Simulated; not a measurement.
Gas-phase reaction in SMILES: CC1CCCC1 -> [CH2]C1CCCC1 + H atom (the C-H bond at the site shown breaks; other sites are not compared here)
Geometries: B3LYP-D3(BJ)/def2-TZVP minima from the program, one conformer each, not searched for the lowest. Frequencies are from the program.
Geometry of the first species:
```
C
H 1 1.0974
C 1 1.5212 2 108.80
H 3 1.0923 1 111.43 2 60.18
H 3 1.0923 4 107.73 1 122.51
H 3 1.0935 4 107.76 5 116.01
C 1 1.5335 2 108.08 3 -125.07
H 7 1.0914 1 112.94 2 49.00
H 7 1.0950 8 107.13 1 -119.62
C 1 1.5335 2 108.08 3 125.07
H 10 1.0914 1 112.94 2 -49.00
H 10 1.0950 11 107.13 1 119.62
C 7 1.5398 8 112.95 9 -121.65
H 13 1.0903 7 111.83 8 89.83
H 13 1.0914 14 106.67 7 120.71
C 10 1.5398 11 112.95 12 121.65
H 16 1.0903 10 111.83 11 -89.83
H 16 1.0914 17 106.67 10 -120.71
```

Property: bond dissociation energy (0 K, with B3LYP-D3(BJ) harmonic zero-point energies), in kcal/mol. Correlated levels leave the core frozen unless marked. UHF or UKS for open shells. Spin-orbit coupling is left out. Non-relativistic. CBS marks a two-point X^-3 extrapolation of the correlation energy; Hartree-Fock from the larger set. [CCSD(T)-MP2]/basis is that difference in the basis named.

RI-MP2/CBS(cc-pVTZ,cc-pVQZ)+[CCSD(T)-MP2]/cc-pVTZ gives 100.2 kcal/mol.

Q: Another calculation gave 94.1 kcal/mol. Which level was it?
A) SVWN5/def2-TZVPD
B) r2SCAN0/def2-TZVPD
C) wB97X-V/def2-TZVPD

A: B, r2SCAN0/def2-TZVPD. The others give 99.0 (wB97X-V), 107.5 (SVWN5) kcal/mol.
